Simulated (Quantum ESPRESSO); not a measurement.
Field gradients of KRb₂ScF₆ from PBE PAW (JTH datasets; density from pw.x of a modified build of Quantum ESPRESSO, gradients reconstructed from it by a script), 22.5 Ha, k-mesh 4×4×4 through Γ:

```
CELL_PARAMETERS angstrom
      0.00000     4.59944     4.59944
      4.59944     0.00000     4.59944
      4.59944     4.59944     0.00000
ATOMIC_POSITIONS crystal
  K  0.50000 0.50000 0.50000
  Rb 0.75000 0.75000 0.75000
  Rb 0.25000 0.25000 0.25000
  Sc 0.00000 0.00000 0.00000
  F  0.77859 0.22141 0.22141
  F  0.22141 0.77859 0.77859
  F  0.22141 0.77859 0.22141
  F  0.77859 0.22141 0.77859
  F  0.22141 0.22141 0.77859
  F  0.77859 0.77859 0.22141
```
The cell comes from the Materials Project (a computed structure). It is KRb2ScF6 in Fm-3m; whether this form has been observed was not checked. Stability against distortions was not tested. The run has no spin polarisation.

Vzz is the sum of three terms, each taken along its main axis: the smooth valence density, the ions (nucleus and frozen core) with the augmentation charges of all other spheres, and the all-electron minus smooth density in the atom's own sphere. The split hangs on the datasets.  Cores are frozen. Against all-electron runs on small test molecules, this scheme's |Vzz| missed by −6 to +4 % (−29 % in KF) on F.

```json
[
 {"site": "F (atoms 5, 6, 7, 8, 9, 10)", "smooth valence density": "-0.299", "ions and other spheres": "0.341", "own sphere": "?", "Vzz (a.u.)": "?"}
]
```

Problem. Fill in the missing entries.

Solution. 
- F (atoms 5, 6, 7, 8, 9, 10), own sphere: 0.134
- F (atoms 5, 6, 7, 8, 9, 10), Vzz (a.u.): 0.176
